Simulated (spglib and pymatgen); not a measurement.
Dy3InC: a form to analyse

Dy3InC: cubic, a = 4.9032 Å, b = 4.9032 Å, c = 4.9032 Å, α = 90.00°, β = 90.00°, γ = 90.00°.

Question: Give the spacings of the planes (2 -2 1) and (010) and the angle between them.

Answer: d(2 -2 1) = 1.634 Å, d(010) = 4.903 Å, angle between normals 131.8°; both lie in the zone [-1 0 2].

Question: Give the spacings of the planes (0 -1 1) and (001) and the angle between them.

Answer: d(0 -1 1) = 3.467 Å, d(001) = 4.903 Å, angle between normals 45.0°; both lie in the zone [-1 0 0].

Question: Compute d for (031) and (132) and their interplanar angle.

Answer: d(031) = 1.551 Å, d(132) = 1.310 Å, angle between normals 21.6°; both lie in the zone [3 1 -3].

The structure is the DFT-relaxed one (GGA, GGA+U or r2SCAN) of Materials Project entry mp-19881. Analysis: spglib and pymatgen, 0.01 Å.
